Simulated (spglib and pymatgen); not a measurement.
Space group I4/mmm (No. 139); a = b = 3.889 Å, c = 9.803 Å, α = β = γ = 90.00°

```json
[
 {"atom": "Yb", "site": "2a", "symmetry": "4/mmm", "x": "0.0000", "y": "0.0000", "z": "0.0000"},
 {"atom": "Co", "site": "4d", "symmetry": "-4m2", "x": "0.0000", "y": "0.5000", "z": "0.2500"},
 {"atom": "Si", "site": "4e", "symmetry": "4mm", "x": "0.0000", "y": "0.0000", "z": "0.3691"}
]
```

Question: What layers does a cut along (110) meet, and what is the surface unit cell?

Answer: Surface mesh 5.500 Å × 5.621 Å, angle 119.3°, area 26.96 Å². The stacking repeats (up to a lateral shift) every 2.750 Å. Layers (atoms within 0.1 Å grouped), per mesh:

```
layer  height (Å)   atoms  gap to next (Å)
-----  ----------  ------  ---------------
1            0.00     Co2             1.38
2            1.38  Si2 Yb             1.38
```

Structure: Materials Project mp-5326, relaxed with DFT. Analysis: spglib and pymatgen, 0.01 Å.
